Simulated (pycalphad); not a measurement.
## Freezing of Zn-Cr alloys with rising Cr

CALPHAD calculation (pycalphad, COST 507 light-alloy database (1999)), 1 atm. These are 1990s assessments: newer ones move some temperatures and phases. Phase fractions are per mole of atoms.

Scheil-Gulliver runs (no diffusion in the solid, steps of 2 K) beside full equilibrium.

```csv
alloy,liquidus (°C),"Scheil, half solid (°C)","Scheil, 80 % solid (°C)","Scheil, invariant end (°C)",liquid left at that end,equilibrium solidus (°C)
Zn-0.1Cr (at.%),452,at the invariant end,at the invariant end,419,0.99,419
Zn-0.2Cr (at.%),470,at the invariant end,at the invariant end,419,0.97,419
Zn-0.4Cr (at.%),…,at the invariant end,at the invariant end,419,…,419
Zn-0.8Cr (at.%),580,at the invariant end,at the invariant end,419,0.94,419
Zn-1.6Cr (at.%),680,at the invariant end,at the invariant end,419,0.93,419
```

**Question.** Some entries are withheld; supply them.

**Answer.** 
- Zn-0.4Cr (at.%), liquidus (°C): 497
- Zn-0.4Cr (at.%), liquid left at that end: 0.95
